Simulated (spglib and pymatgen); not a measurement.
A powder of Tm5Ge3C is hexagonal.

Simulated powder pattern, Cu Kα, λ = 1.54184 Å (kinematic, ideal powder, no thermal factors, no anomalous dispersion; the 18 strongest lines at most, above 1 %, up to 2θ = 90°):

| 2θ (°) | I/Imax (%) |
|---|---|
| 21.10 | 9.6 |
| 28.31 | 9.9 |
| 30.91 | 37 |
| 32.49 | 43 |
| 35.55 | 100 |
| 35.58 | 66 |
| 36.98 | 21 |
| 45.42 | 12 |
| 52.26 | 22 |
| 54.95 | 29 |
| 57.96 | 20 |
| 58.49 | 16 |
| 58.57 | 10 |
| 68.50 | 10 |
| 68.59 | 10 |
| 71.24 | 20 |
| 73.93 | 11 |
| 87.02 | 13 |

**Question.** What lattice and cell parameters give these lines?

**Answer.** Centring P, a = 8.4202 Å, b = 8.4202 Å, c = 6.3042 Å, α = 90.00°, β = 90.00°, γ = 120.00°. Lines: 21.10° (1 1 -2 0), 28.31° (0002), 30.91° (1 0 -1 2), 32.49° (2 1 -3 0), 35.55° (2 1 -3 1), 35.58° (1 1 -2 2), 36.98° (3 0 -3 0), 45.42° (2 2 -4 1), 52.26° (2 2 -4 2), 54.95° (2 1 -3 3), 57.96° (4 1 -5 0), 58.49° (4 0 -4 2), 58.57° (0004), 68.50° (3 3 -6 1), 68.59° (2 1 -3 4), 71.24° (5 0 -5 2), 73.93° (3 3 -6 2), 87.02° (4 1 -5 4). The structure behind the pattern has space group P6₃/mcm (No. 193); the lines alone need not fix it.

Coordinates from mp-1188096 of the Materials Project (computed, not measured). (spglib and pymatgen; tolerance 0.01 Å.)
